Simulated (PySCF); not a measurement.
C3H12AlN, charge -1, doublet, at the geometry of the source list (a state made from the parent by changing its charge; the spin is typed, not shown lowest) (in this run its highest filled SCF level lies above zero, so its values depend strongly on the basis, on diffuse functions most of all); PBE/STO-3G (PySCF).

The PySCF input:
```python
from pyscf import gto, scf, dft

mol = gto.M(
    atom='''
Al   -0.229700    0.109300    0.188700
C     0.076400    2.074600   -0.102500
H     0.914200    2.335100   -0.760400
H     0.269900    2.595800    0.839800
H    -0.800500    2.566400   -0.534000
C     0.417600   -0.702800    1.909000
H     0.880600    0.034700    2.573300
H     1.149900   -1.513100    1.806900
H    -0.413100   -1.129900    2.479800
C    -1.798100   -0.750400   -0.727100
H    -2.551000   -0.009500   -1.012800
H    -2.316600   -1.458000   -0.073300
H    -1.570600   -1.307500   -1.643700
N     1.302600   -0.620800   -1.077900
H     1.401300   -1.626100   -0.968700
H     2.188600   -0.179200   -0.848900
H     1.078500   -0.418600   -2.048200
''',
    basis='sto-3g',
    charge=-1,
    spin=1,
    verbose=4,
)

mf = dft.UKS(mol)
mf.xc = 'pbe'
mf.kernel()
```

What the program printed (banner, timings and long lists left out):

```
PySCF version 2.14.0

[INPUT] verbose = 4
[INPUT] num. atoms = 17
[INPUT] num. electrons = 51
[INPUT] charge = -1
[INPUT] spin (= nelec alpha-beta = 2S) = 1
[INPUT] symmetry False subgroup None
[INPUT] Mole.unit = angstrom
[INPUT] Symbol           X                Y                Z      unit          X                Y                Z       unit  Magmom
[INPUT]  1 Al    -0.229700000000   0.109300000000   0.188700000000 AA   -0.434070090813   0.206547065415   0.356591319705 Bohr   0.0
[INPUT]  2 C      0.076400000000   2.074600000000  -0.102500000000 AA    0.144375075917   3.920425818023  -0.193696927768 Bohr   0.0
[INPUT]  3 H      0.914200000000   2.335100000000  -0.760400000000 AA    1.727587623077   4.412699473472  -1.436947745119 Bohr   0.0
[INPUT]  4 H      0.269900000000   2.595800000000   0.839800000000 AA    0.510037081020   4.905351074146   1.586991999410 Bohr   0.0
[INPUT]  5 H     -0.800500000000   2.566400000000  -0.534000000000 AA   -1.512725762714   4.849793126084  -1.009113750518 Bohr   0.0
[INPUT]  6 C      0.417600000000  -0.702800000000   1.909000000000 AA    0.789149629618  -1.328099520344   3.607487171795 Bohr   0.0
[INPUT]  7 H      0.880600000000   0.034700000000   2.573300000000 AA    1.664092825292   0.065573496522   4.862832236343 Bohr   0.0
[INPUT]  8 H      1.149900000000  -1.513100000000   1.806900000000 AA    2.172996070637  -2.859344599079   3.414546134477 Bohr   0.0
[INPUT]  9 H     -0.413100000000  -1.129900000000   2.479800000000 AA   -0.780645862058  -2.135201548146   4.686142843696 Bohr   0.0
[INPUT] 10 C     -1.798100000000  -0.750400000000  -0.727100000000 AA   -3.397916544580  -1.418050483874  -1.374019865171 Bohr   0.0
[INPUT] 11 H     -2.551000000000  -0.009500000000  -1.012800000000 AA   -4.820691343765  -0.017952398183  -1.913914618959 Bohr   0.0
[INPUT] 12 H     -2.316600000000  -1.458000000000  -0.073300000000 AA   -4.377739540167  -2.755220689616  -0.138516924931 Bohr   0.0
[INPUT] 13 H     -1.570600000000  -1.307500000000  -1.643700000000 AA   -2.968003851242  -2.470816907869  -3.106142830948 Bohr   0.0
[INPUT] 14 N      1.302600000000  -0.620800000000  -1.077900000000 AA    2.461557249858  -1.173141978130  -2.036935789669 Bohr   0.0
[INPUT] 15 H      1.401300000000  -1.626100000000  -0.968700000000 AA    2.648073218353  -3.072883651155  -1.830577696866 Bohr   0.0
[INPUT] 16 H      2.188600000000  -0.179200000000  -0.848900000000 AA    4.135854596223  -0.338638921522  -1.604188507143 Bohr   0.0
[INPUT] 17 H      1.078500000000  -0.418600000000  -2.048200000000 AA    2.038069625343  -0.791039355743  -3.870537048334 Bohr   0.0

nuclear repulsion = 233.670111987144
number of shells = 29
number of NR pGTOs = 123
number of NR cGTOs = 41
basis = sto-3g
ecp = {}

******** <class 'pyscf.dft.uks.UKS'> ********
method = UKS
initial guess = minao
damping factor = 0
level_shift factor = 0
DIIS = <class 'pyscf.scf.diis.CDIIS'>
diis_start_cycle = 1
diis_space = 8
diis_damp = 0
SCF conv_tol = 1e-09
SCF conv_tol_grad = None
SCF max_cycles = 50
direct_scf = True
direct_scf_tol = 1e-13
number electrons alpha = 26  beta = 25
XC library pyscf.dft.libxc version 7.1.2
    S. Lehtola, C. Steigemann, M. J. T. Oliveira, and M. A. L. Marques,  SoftwareX 7, 1–5 (2018)
XC functionals = pbe
    J. P. Perdew, K. Burke, and M. Ernzerhof,  Phys. Rev. Lett. 77, 3865 (1996)
    J. P. Perdew, K. Burke, and M. Ernzerhof,  Phys. Rev. Lett. 78, 1396 (1997)
    J. P. Perdew, K. Burke, and M. Ernzerhof,  Phys. Rev. Lett. 77, 3865 (1996)
    J. P. Perdew, K. Burke, and M. Ernzerhof,  Phys. Rev. Lett. 78, 1396 (1997)
radial grids:
    Treutler-Ahlrichs [JCP 102, 346 (1995); DOI:10.1063/1.469408] (M4) radial grids

becke partition: Becke, JCP 88, 2547 (1988); DOI:10.1063/1.454033
pruning grids: <function nwchem_prune>
grids dens level: 3
symmetrized grids: False
atomic radii adjust function: <function treutler_atomic_radii_adjust>
small_rho_cutoff = 0
Set gradient conv threshold to 3.16228e-05
tot grids = 193136
init E= -412.941563276725

cycle= 1 E= -412.688663306558  delta_E= 0.253  |g|= 0.582  |ddm|= 3.66

cycle= 2 E= -412.527280661134  delta_E= 0.161  |g|= 0.729  |ddm|= 4.52
cycle= 3 E= -412.886706617557  delta_E= -0.359  |g|= 0.233  |ddm|= 4.13
cycle= 4 E= -412.891503788132  delta_E= -0.0048  |g|= 0.179  |ddm|= 3.96
cycle= 5 E= -412.937379116101  delta_E= -0.0459  |g|= 0.0952  |ddm|= 1.29
cycle= 6 E= -412.948703737664  delta_E= -0.0113  |g|= 0.0494  |ddm|= 1.99
cycle= 7 E= -412.949680687069  delta_E= -0.000977  |g|= 0.0451  |ddm|= 1.32
cycle= 8 E= -412.952794718536  delta_E= -0.00311  |g|= 0.0238  |ddm|= 0.304
cycle= 9 E= -412.953836938425  delta_E= -0.00104  |g|= 0.00742  |ddm|= 0.232
cycle= 10 E= -412.953924275547  delta_E= -8.73e-05  |g|= 0.00335  |ddm|= 0.0575
cycle= 11 E= -412.953942440252  delta_E= -1.82e-05  |g|= 0.00143  |ddm|= 0.0263
cycle= 12 E= -412.95394576485  delta_E= -3.32e-06  |g|= 0.0006  |ddm|= 0.0113
cycle= 13 E= -412.95394643019  delta_E= -6.65e-07  |g|= 0.000146  |ddm|= 0.00623
cycle= 14 E= -412.953946463777  delta_E= -3.36e-08  |g|= 6.01e-05  |ddm|= 0.00112
cycle= 15 E= -412.953946470882  delta_E= -7.1e-09  |g|= 7.93e-06  |ddm|= 0.000929
cycle= 16 E= -412.953946470967  delta_E= -8.5e-11  |g|= 3.96e-06  |ddm|= 4.61e-05
Extra cycle  E= -412.953946463009  delta_E= 7.96e-09  |g|= 6.48e-05  |ddm|= 0.000913
converged SCF energy = -412.953946463009  <S^2> = 0.75155662  2S+1 = 2.001556
```
